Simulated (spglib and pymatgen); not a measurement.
**TlPF6 in Pa-3**

Space group Pa-3 (No. 205); a = b = c = 7.7375 Å, α = β = γ = 90.00°

```tsv
atom	site	symmetry	x	y	z
Tl	4b	.-3.	0.5000	0.5000	0.5000
P	4a	.-3.	0.0000	0.0000	0.0000
F	24d	1	0.1369	0.3578	0.4301
```

**Question.** Expand the sites to the full conventional cell.

**Answer.** 32 atoms, in fractional coordinates:

```csv
atom,x,y,z
Tl,0.0000,0.0000,0.5000
Tl,0.0000,0.5000,0.0000
Tl,0.5000,0.0000,0.0000
Tl,0.5000,0.5000,0.5000
P,0.0000,0.0000,0.0000
P,0.0000,0.5000,0.5000
P,0.5000,0.0000,0.5000
P,0.5000,0.5000,0.0000
F,0.0699,0.6369,0.3578
F,0.0699,0.8631,0.8578
F,0.1369,0.1422,0.9301
F,0.1369,0.3578,0.4301
F,0.1422,0.5699,0.6369
F,0.1422,0.9301,0.1369
F,0.3578,0.0699,0.6369
F,0.3578,0.4301,0.1369
F,0.3631,0.6422,0.9301
F,0.3631,0.8578,0.4301
F,0.4301,0.1369,0.3578
F,0.4301,0.3631,0.8578
F,0.5699,0.6369,0.1422
F,0.5699,0.8631,0.6422
F,0.6369,0.1422,0.5699
F,0.6369,0.3578,0.0699
F,0.6422,0.5699,0.8631
F,0.6422,0.9301,0.3631
F,0.8578,0.0699,0.8631
F,0.8578,0.4301,0.3631
F,0.8631,0.6422,0.5699
F,0.8631,0.8578,0.0699
F,0.9301,0.1369,0.1422
F,0.9301,0.3631,0.6422
```

The structure is the DFT-relaxed one (GGA, GGA+U or r2SCAN) of Materials Project entry mp-540850. Analysis: spglib and pymatgen, 0.01 Å.
